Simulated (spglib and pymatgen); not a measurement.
Simulated powder pattern, Co Kα, λ = 1.79026 Å (kinematic, ideal powder, no thermal factors, no anomalous dispersion; the 14 strongest lines at most, above 1 %, up to 2θ = 90°):

| 2θ (°) | I/Imax (%) |
|---|---|
| 25.51 | 41 |
| 31.18 | 100 |
| 32.90 | 49 |
| 36.96 | 88 |
| 37.01 | 46 |
| 40.70 | 35 |
| 41.28 | 26 |
| 45.96 | 51 |
| 49.11 | 100 |
| 49.15 | 52 |
| 52.62 | 33 |
| 56.36 | 29 |
| 60.21 | 23 |
| 69.36 | 24 |

Q: To which candidate does the pattern belong?
(A) Tm3Ni7B2, P6₃/mmc (No. 194), a = b = 5.0283 Å, c = 14.2346 Å, α = β = 90.00°, γ = 120.00°
(B) Tm2Fe12P7, P-6 (No. 174), a = b = 9.1324 Å, c = 3.5783 Å, α = β = 90.00°, γ = 120.00°
(C) TmFeB4, Pbam (No. 55), a = 5.8337 Å, b = 11.2814 Å, c = 3.3311 Å, α = β = γ = 90.00°
(D) TmFeGe2, Cmcm (No. 63), a = 4.0688 Å, b = 16.7366 Å, c = 4.1651 Å, α = β = γ = 90.00°

A: C, TmFeB4, Pbam (No. 55), a = 5.8337 Å, b = 11.2814 Å, c = 3.3311 Å, α = β = γ = 90.00°

Other candidates: Tm2Fe12P7, DFT-relaxed, Materials Project mp-1190707; TmFeGe2, DFT-relaxed, Materials Project mp-971806; Tm3Ni7B2, DFT-relaxed, Materials Project mp-1005955.

Coordinates from mp-1207990 of the Materials Project (computed, not measured). Worked out with spglib and pymatgen to 0.01 Å.
